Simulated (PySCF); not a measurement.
These are ωB97X-D3(BJ)/def2-TZVP // PBE0-D3(BJ)/def2-SVP (PySCF 2.14.0) values and carry that method's errors. All species are isolated molecules in the gas phase. One relaxed conformer stands for a flexible species; it need not be the lowest. Delta-SCF ions had no search for a lower state. Excitations are Tamm–Dancoff values on a coarser integration grid. The basis has no diffuse functions, so Rydberg states are missing or too high.

Reference species (SMILES): `c1coc(-c2cccs2)c1` (O–C–C–S torsion 180°) (neutral, multiplicity 1).

| Quantity | Result |
|---|---|
| S1–T1 gap (TDA) | 1.75 eV |
| vertical ionisation energy (Delta-SCF) | 7.63 eV |
| HOMO–LUMO gap | 8.70 eV |
| HOMO | -7.92 eV |

After one change: the S1–T1 gap (TDA) decreases by 0.51 eV; the vertical ionisation energy (Delta-SCF) falls by 0.17 eV; the HOMO–LUMO gap falls by 1.34 eV; the HOMO rises by 0.08 eV.

Question: Which change was made? The new species is one of these.
(A) `C1=[CH][AlH][C](c2cccs2)=C1` (Al–C–C–S torsion 180°)
(B) `F[Si]1(F)C=CC=C1c1cccs1` (Si–C–C–S torsion 180°)
(C) `C1=[CH][GeH2][C](c2cccs2)=C1` (Ge–C–C–S torsion 180°)
(D) `C1=CCC(c2cccs2)=C1` (C–C–C–S torsion 0°)

Answer: A, `C1=[CH][AlH][C](c2cccs2)=C1` (Al–C–C–S torsion 180°)
